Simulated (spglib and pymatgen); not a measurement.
# NiF₂ in Pnnm

Space group Pnnm (No. 58); a = 4.5849 Å, b = 4.6763 Å, c = 3.0795 Å, α = β = γ = 90.00°

| atom | site | symmetry | x | y | z |
|---|---|---|---|---|---|
| Ni | 2a | ..2/m | 0.0000 | 0.0000 | 0.0000 |
| F | 4g | ..m | 0.2879 | 0.3192 | 0.0000 |

In the conventional cell, repeated periodically, the F atom at (0.2879, 0.3192, 0.0000) of the first cell is removed; no atom relaxes.

Question: Which space group has the crystal after this change?

Answer: Monoclinic, point group m (order 2, from 8), Pearson symbol mP5. Sites in one of the equivalent settings:

Space group Pm (No. 6); a = 4.585 Å, b = 3.080 Å, c = 4.676 Å, α = 90.00°, β = 90.00°, γ = 90.00°

```csv
atom,site,symmetry,x,y,z
Ni,1a,m,0.0000,0.0000,0.0000
Ni,1b,m,0.5000,0.5000,0.5000
F,1a,m,0.7121,0.0000,0.6808
F,1b,m,0.7879,0.5000,0.1808
F,1b,m,0.2121,0.5000,0.8192
```

Structure: Materials Project mp-556324, relaxed with DFT. (spglib and pymatgen; tolerance 0.01 Å.)
